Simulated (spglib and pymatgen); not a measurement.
```cif
data_As4Cs8F24K4
_chemical_formula_sum 'K4 Cs8 As4 F24'
_space_group_name_H-M_alt 'Fm-3m'
_space_group_IT_number 225
_space_group_name_Hall '-F 4 2 3'
_cell_length_a 9.41114
_cell_length_b 9.41114
_cell_length_c 9.41114
_cell_angle_alpha 90.000
_cell_angle_beta 90.000
_cell_angle_gamma 90.000
loop_
_atom_site_label
_atom_site_type_symbol
_atom_site_symmetry_multiplicity
_atom_site_Wyckoff_symbol
_atom_site_fract_x
_atom_site_fract_y
_atom_site_fract_z
_atom_site_occupancy
K1 K 4 b 0.50000 0.50000 0.50000 1
Cs1 Cs 8 c 0.25000 0.25000 0.25000 1
As1 As 4 a 0.00000 0.00000 0.00000 1
F1 F 24 e 0.00000 0.00000 0.22150 1
```

With the formal charges Cs +1, K +1, As +3, F -1, give the electrostatic site potentials and the Ewald energy per formula unit.

Ewald energy -88.12 eV per Cs2KAsF6 (-8502 kJ/mol). Potentials: K (4b) -10.81 V, Cs (8c) -8.18 V, As (4a) -28.10 V, F (24e) 10.79 V (zero of potential: the cell average). This is the point-charge term alone, without repulsion, polarisation or covalency.

Structure: Materials Project mp-1113137, relaxed with DFT. Analysis: spglib and pymatgen, 0.01 Å.
